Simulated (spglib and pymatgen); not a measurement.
## NdNi5Sn in P6₃/mmc

Space group P6₃/mmc (No. 194); a = 4.921 Å, b = 4.921 Å, c = 19.715 Å, α = 90.00°, β = 90.00°, γ = 120.00°

```
atom  site  symmetry       x       y       z
----  ----  --------  ------  ------  ------
Nd      2c      -6m2  0.3333  0.6667  0.2500
Nd      2a      -3m.  0.0000  0.0000  0.0000
Ni      2b      -6m2  0.0000  0.0000  0.2500
Ni      2d      -6m2  0.6667  0.3333  0.2500
Ni      4f       3m.  0.6667  0.3333  0.0437
Ni     12k       .m.  0.3332  0.1666  0.1461
Sn      4f       3m.  0.3333  0.6667  0.0874
```

The cell is strained by -3 % along [001]; perpendicular directions and fractional coordinates are kept.

Question: What space group results, and how do the sites split?

Answer: Hexagonal, point group 6/mmm (order 24, from 24), Pearson symbol hP28. Geometry alone; nothing is said of energy. Sites in one of the equivalent settings:

Space group P6₃/mmc (No. 194); a = b = 4.9211 Å, c = 19.1234 Å, α = β = 90.00°, γ = 120.00°

| atom | site | symmetry | x | y | z |
|---|---|---|---|---|---|
| Nd | 2c | -6m2 | 0.3333 | 0.6667 | 0.2500 |
| Nd | 2a | -3m. | 0.0000 | 0.0000 | 0.0000 |
| Ni | 2b | -6m2 | 0.0000 | 0.0000 | 0.2500 |
| Ni | 2d | -6m2 | 0.6667 | 0.3333 | 0.2500 |
| Ni | 4f | 3m. | 0.6667 | 0.3333 | 0.0437 |
| Ni | 12k | .m. | 0.3332 | 0.1666 | 0.1461 |
| Sn | 4f | 3m. | 0.3333 | 0.6667 | 0.0874 |

Structure: Materials Project mp-1192615, relaxed with DFT. By spglib and pymatgen, symprec 0.01 Å.
